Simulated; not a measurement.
Unnamed-code run on BaF2 (P2_1/c, 12 atoms in the cell): self-consistent single point.

Level of theory: LDA (PW92), default PAW files made with PBE (plane waves; the unnamed code).

```
BaF2
1.0
    6.30044     0.00000     0.00000
    0.00000     6.37518     0.00000
   -1.04330     0.00000     6.42026
Ba F
4 8
Direct
  0.27540   0.03950   0.20830
  0.72460   0.53950   0.29170
  0.72460   0.96050   0.79170
  0.27540   0.46050   0.70830
  0.07000   0.33170   0.34470
  0.93000   0.83170   0.15530
  0.93000   0.66830   0.65530
  0.07000   0.16830   0.84470
  0.44960   0.75690   0.47920
  0.55040   0.25690   0.02080
  0.55040   0.24310   0.52080
  0.44960   0.74310   0.97920
```

Reference input (self-consistent single point, DFT, LDA (PW92), plane waves, default PAW files made with PBE): basis.ecutwfc = 420 eV; kpoints.mp_grid.grid = 4 3 3; kpoints.mp_grid.shift = 0.5 0.5 0.5; hamiltonian.xc = lda; hamiltonian.pseudopotentials = {kind: paw} (the program's default PAW files); scf.occupations.method = gaussian; scf.occupations.width = 0.272 eV. This run's input differs from it in these lines:

Input for the unnamed code:
```diff
@@ -20,3 +20,3 @@
 basis:
-  ecutwfc: 420.0 eV
+  ecutwfc: 250.0 eV
 kpoints:
```

Log, with long lists cut:

```
SCF iter   1: F=—  HF=-29469.252228 eV  |F-HF|=—  |Δ(HF+E_count)|=         —  Δρ=8.00e-2  dr2=6.08e0  ethr=1.77e-3  ⟨swp⟩=7.2  Hψ=3185  notcnv=0
all-band conjugate gradients solve this SCF's bands
preconditioner: auto → Resta (q_TF=auto, 2.314 Å⁻¹)
SCF iter   2: F=—  HF=-29467.310241 eV  |F-HF|=—  |Δ(HF+E_count)|=    1.94e0  Δρ=2.02e-2  dr2=6.12e-1  ethr=1.77e-3  ⟨swp⟩=2.0  Hψ=1410  notcnv=0  defer=90
   [... lines left out ...]
SCF iter   5: F=—  HF=-29467.141573 eV  |F-HF|=—  |Δ(HF+E_count)|=   1.37e-4  Δρ=7.18e-5  dr2=1.38e-5  ethr=4.89e-7  ⟨swp⟩=2.0  Hψ=915  notcnv=0  defer=90
SCF iter   6: F=—  HF=-29467.141579 eV  |F-HF|=—  |Δ(HF+E_count)|=   5.14e-6  Δρ=7.38e-5  dr2=9.39e-6  ethr=1.44e-8  ⟨swp⟩=2.0  Hψ=1155  notcnv=0  defer=90
SCF iter   7: F=—  HF=-29467.141577 eV  |F-HF|=—  |Δ(HF+E_count)|=   1.89e-6  Δρ=9.02e-6  dr2=4.18e-7  ethr=9.78e-9  ⟨swp⟩=2.0  Hψ=1147  notcnv=0  defer=90
SCF iter   8: F=-29467.141577 eV  HF=-29467.141577 eV  |F-HF|=9.46e-9  |Δ(HF+E_count)|=   1.69e-7  Δρ=1.70e-6  dr2=1.15e-8  ethr=1.04e-10  ⟨swp⟩=10.8  Hψ=3169  notcnv=0
SCF 1 converged in 8 iterations: F = -29467.141577 eV  dr2 = 1.15e-8
Free energy (F): -29467.141577 eV
Internal energy: -29467.141577 eV  (E = F + TS)
E sigma→0 (E₀):  -29467.141577 eV
Fermi energy:    5.175522 eV
--- Forces (eV/Å), atoms counted from 1 ---
  atom   1  Ba     0.08583907    -0.15997135    -0.04043104
  atom   2  Ba    -0.08583907    -0.15997135     0.04043104
  atom   3  Ba    -0.08583907     0.15997135     0.04043104
  atom   4  Ba     0.08583907     0.15997135    -0.04043104
  atom   5  F      0.07543509     0.08564572     0.20227006
  atom   6  F     -0.07543509     0.08564572    -0.20227006
  atom   7  F     -0.07543509    -0.08564572    -0.20227006
  atom   8  F      0.07543509    -0.08564572     0.20227006
  atom   9  F      0.14051794    -0.04433313     0.06244640
   [... lines left out ...]
  atom  12  F      0.14051794     0.04433313     0.06244640
--- Stress (GPa, compression-positive) ---
       -2.465272      -0.000000      -0.206244
       -0.000000      -3.014439      -0.000000
       -0.206244      -0.000000      -3.220822
  P = ⅓ Tr σ = -2.9002 GPa (-29.002 kbar)
  The stress holds the Pulay correction. Without it, at fixed plane waves, as pw.x and ABINIT print it: P = -73.8433 GPa
```

The run converged in 8 iterations. Against the reference run the free energy goes up by 2.07 eV/atom, the pressure goes from -3.08 to -2.90 GPa, the largest force goes from 0.258 to 0.232 eV/Å and the gap on the mesh hardly changes (6.608 to 6.605 eV).

The starting cell was generated: these elements placed on a structure prototype, without a prior relaxation; it need not be a known phase or ordering of this composition. Its lattice was rescaled by a random factor within 2.5 % of one. The unnamed code's pressure includes its estimate of the finite-basis (Pulay) stress. Without the estimate this run gives -73.84 GPa. The cutoff lies below the one recommended for these files. The shifted mesh does not hold Γ, so a gap read on it misses any band edge there.
